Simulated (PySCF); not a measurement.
Gas-phase reaction: 3 AlCH3 + 6 H ⇌ Al(CH3)3 + 2 AlH3

Energies from PySCF, thermal terms from the rigid-rotor harmonic-oscillator model, ideal gas at 1 bar. † marks an energy on the PBE0/def2-TZVP geometry and frequencies; other levels use their own. MP2 freezes the core. 6-31G* has spherical d functions here. Open shells (unrestricted): H (multiplicity 2); the rest are closed-shell singlets. B3LYP is the form with VWN-RPA correlation. AlCH3, AlH3: computed as isolated molecules; such fragments, hydroxides, amides, oligomers or adducts are transient or little studied in the gas. MP2 isn't extrapolated to the basis-set limit.

B3LYP/def2-TZVP† gives ΔH°(298 K) = -1644 kJ.

### Question
What do B3LYP/6-31G*, MP2/def2-TZVPP†, PBE/def2-TZVP† give?

### Answer
B3LYP/6-31G*: -1639 kJ; MP2/def2-TZVPP†: -1596 kJ; PBE/def2-TZVP†: -1571 kJ. For scale, ΔH°(298 K) is -1644 kJ at this level, -1637 kJ at ωB97M-V/def2-TZVP†, and runs from -1735 to -1329 kJ over the 18 levels computed.
